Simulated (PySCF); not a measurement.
Gas-phase reaction: 4 Si(OH)₄ ⇌ 3 SiO(OH)₂ + 3 H₂O₂ + H₃SiOH

Energies from PySCF, thermal terms from the rigid-rotor harmonic-oscillator model, ideal gas at 1 bar. S°(298 K) at PBE0/def2-TZVP differs from the NASA 1993 table for H₂O₂ (-8 J/mol/K); whether the harmonic model or the table's entry is off was not settled. † marks an energy on the PBE0/def2-TZVP geometry and frequencies; other levels use their own. CCSD(T) freezes the core. 6-31G* has spherical d functions here. All species are closed-shell singlets. B3LYP is the form with VWN-RPA correlation. No R ln 2 is added for the mirror-image form of H₂O₂. SiO(OH)₂, H₃SiOH: computed as isolated molecules; such fragments, hydroxides, amides, oligomers or adducts are transient or little studied in the gas. CCSD(T) isn't extrapolated to the basis-set limit; its ΔH°(298 K) is 2123.4 kJ in def2-SVP and 2229.9 kJ in def2-TZVPP. The harmonic model lacks anharmonicity and excited electronic states, which grow with temperature; levels with a mode under 35 cm⁻¹ are left out. Internal rotation in Si(OH)₄, SiO(OH)₂, H₂O₂, H₃SiOH is treated as a harmonic vibration of one conformer, which makes the entropy rough.

```tsv
level	ΔE electronic, kJ	ΔH°(298 K), kJ	ΔS°(298 K), J/K	ΔG°(2000 K), kJ
B3LYP/6-31G*	2068	2036	508	1129
B3LYP/def2-TZVP†	2151	2120	496	1244
CCSD(T)/def2-SVP†	2155	2123	496	1248
PBE/def2-SVP	2038	2003	498	1117
PBE0/def2-QZVP†	2228	2196	496	1321
r2SCAN/def2-TZVP†	2234	2202	496	1327
```
ΔH° is lowest at PBE/def2-SVP and highest at r2SCAN/def2-TZVP†. No reference value is set beside these.
